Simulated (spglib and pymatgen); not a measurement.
The cell below is in an arbitrary setting: basis, origin, orientation and order of atoms are not standard.

```xyz
12
Lattice="4.5312 3.8167 9.6662 2.8553 -2.3972 8.4729 1.1367 -5.8397 -7.0919" Properties=species:S:1:pos:R:3 pbc="T T T"
Pt     5.0734     0.8574    10.9765
Pt     3.6214     2.0202     6.7656
Pt     5.6634    -2.1071     7.4380
Pt     4.2295    -0.8769     3.2400
Sn     5.7649    -2.4769     4.7709
Sn     2.5255    -2.3122    -0.3951
Sn     2.6616     0.0163     5.2412
Sn     4.2411    -4.9900     2.0450
Te     1.3797    -3.2773    -2.8394
Te     5.5206    -1.6967    10.1306
Te     2.5204    -3.0017     3.1874
Te     2.9598    -2.1612     7.0820
```

Problem. Find the space group, the conventional cell and the occupied Wyckoff positions.

Solution. Cubic, point group 23, Pearson symbol cP12; the primitive cell holds 12 atoms. Sites, in one of the equivalent choices of origin:

Space group P2₁3 (No. 198); a = b = c = 6.546 Å, α = β = γ = 90.00°

```json
[
 {"atom": "Sn", "site": "4a", "symmetry": ".3.", "x": "0.3733", "y": "0.3733", "z": "0.3733"},
 {"atom": "Te", "site": "4a", "symmetry": ".3.", "x": "0.6262", "y": "0.6262", "z": "0.6262"},
 {"atom": "Pt", "site": "4a", "symmetry": ".3.", "x": "0.9973", "y": "0.9973", "z": "0.9973"}
]
```

Structure: Materials Project mp-1218898, relaxed with DFT. Analysis: spglib and pymatgen, 0.01 Å.
